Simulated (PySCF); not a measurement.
Gas-phase reaction: BF2OH + 6 BF ⇌ 4 BF2 + BH + B2O

Computed with PySCF (xtb for GFN2) and rigid-rotor harmonic-oscillator thermochemistry at 1 bar. † marks an energy on the PBE0/def2-TZVP geometry and frequencies; other levels use their own. MP2 freezes the core. 6-31G* has spherical d functions here. Open shells (unrestricted): BF2 (multiplicity 2); the rest are closed-shell singlets. GFN2 has no spin-polarisation term. BF2OH: computed as isolated molecules; such fragments, hydroxides, amides, oligomers or adducts are transient or little studied in the gas. MP2 isn't extrapolated to the basis-set limit. Strong static correlation: B2O.

MP2/def2-TZVPP† gives ΔH°(298 K) = 324 kJ.

Task: What do GFN2-xTB, ωB97X-V/def2-TZVP†, HF/6-31G* give?

Result: GFN2-xTB: 119 kJ; ωB97X-V/def2-TZVP†: 342 kJ; HF/6-31G*: 163 kJ. For scale, ΔH°(298 K) is 324 kJ at this level, 393 kJ at ωB97M-V/def2-TZVP†, and runs from 119 to 393 kJ over the 20 levels computed.
